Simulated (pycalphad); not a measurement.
CALPHAD calculation (pycalphad, COST 507 light-alloy database (1999)), 1 atm. These are 1990s assessments: newer ones move some temperatures and phases. Diffusion is slow at the low end, where real alloys seldom reach equilibrium.

Molar enthalpy of Mn-75.6Al (at.%) in equilibrium (SER reference):

| T (°C) | H (kJ/mol) | phases |
|---|---|---|
| 1927 | 62.49 | LIQUID |
| 1847 | 59.63 | LIQUID |
| 1767 | 56.77 | LIQUID |
| 1687 | 53.91 | LIQUID |
| 1607 | 51.06 | LIQUID |
| 1527 | 48.20 | LIQUID |
| 1447 | 45.34 | LIQUID |
| 1367 | 42.49 | LIQUID |
| 1287 | 39.63 | LIQUID |
| 1207 | 36.78 | LIQUID |
| 1127 | 33.95 | LIQUID |
| 1087 | 32.56 | LIQUID |
| 1047 | 31.16 | LIQUID |
| 967 | 11.41 | AL11MN4 + LIQUID |
| 887 | 3.99 | AL11MN4 + AL4MN |
| 847 | 2.63 | AL11MN4 + AL4MN |
| 807 | 1.27 | AL11MN4 + AL4MN |
| 727 | -1.45 | AL11MN4 + AL4MN |
| 647 | -4.20 | AL11MN4 + AL4MN |
| 567 | -6.88 | AL11MN4 + AL4MN |
| 487 | -9.43 | AL11MN4 + AL4MN |
| 407 | -11.88 | AL11MN4 + AL4MN |
| 327 | -14.24 | AL11MN4 + AL4MN |
| 247 | -16.52 | AL11MN4 + AL4MN |

Cooling from 1047 °C to 887 °C, across the freezing range, releases 27.2 kJ/mol, or 804 J/g. The slope is 35 J/(mol K) in the liquid and 34 J/(mol K) just below the solidus, where it includes any heat of precipitation. Liquidus 1030 °C, solidus 920 °C. Changes were sought between steps of 40 K, so a narrower field can be missed.

Database names, with the compositions (at.%) that they take in these runs: AL11MN4: Al 73 Mn 27; AL4MN: Al 80 Mn 20.
